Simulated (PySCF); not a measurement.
Gas-phase reaction: Pb2O2 + 2 Br2 → 2 PbBr2 + 2 O

Method: PySCF energies plus ideal-gas RRHO corrections (1 bar). † marks an energy on the PBE0/def2-TZVP geometry and frequencies. MP2 and CCSD(T) freeze the core. Open shells (unrestricted): O (multiplicity 3, electronic degeneracy 9); the rest are closed-shell singlets. Spin-orbit splitting is ignored; it lowers the true energy and changes the entropy of O. B3LYP is the form with VWN-RPA correlation. Pb: scalar-relativistic def2 core potential, no spin-orbit coupling. Br: all electrons, no relativistic terms. Pb2O2: computed as isolated molecules; such fragments, hydroxides, amides, oligomers or adducts are transient or little studied in the gas. MP2 isn't extrapolated to the basis-set limit; its ΔH°(298 K) is 263.7 kJ in def2-SVP and 374.7 kJ in def2-TZVPP. CCSD(T) isn't extrapolated to the basis-set limit; its ΔH°(298 K) is 203.0 kJ in def2-SVP and 300.4 kJ in def2-TZVPP. The harmonic model lacks anharmonicity and excited electronic states, which grow with temperature; levels with a mode under 35 cm⁻¹ are left out. Soft modes under 120 cm⁻¹ make the harmonic entropy rough for Pb2O2, PbBr2. Warning, large T1 diagnostic: Pb2O2 (CCSD(T)/def2-TZVPP†).

ΔH° and ΔS° at 298 K: B3LYP/def2-TZVP† 302 kJ, 178 J/K; CCSD(T)/def2-TZVPP† 300 kJ, 178 J/K; MP2/def2-SVP† 264 kJ, 178 J/K; MP2/def2-TZVPP† 375 kJ, 178 J/K.

Problem. With the heat capacities included, give log10 K (1 bar) at 500, 1200, 1600, 2000, 2500 K from B3LYP/def2-TZVP†, CCSD(T)/def2-TZVPP†, MP2/def2-SVP†, MP2/def2-TZVPP†.

Solution. 
| T (K) | B3LYP/def2-TZVP† | CCSD(T)/def2-TZVPP† | MP2/def2-SVP† | MP2/def2-TZVPP† |
|---|---|---|---|---|
| 500 | -22.2 | -22.0 | -18.2 | -29.8 |
| 1200 | -3.6 | -3.5 | -1.9 | -6.8 |
| 1600 | -0.3 | -0.2 | 1.0 | -2.7 |
| 2000 | 1.7 | 1.8 | 2.7 | -0.2 |
| 2500 | 3.3 | 3.3 | 4.1 | 1.8 |
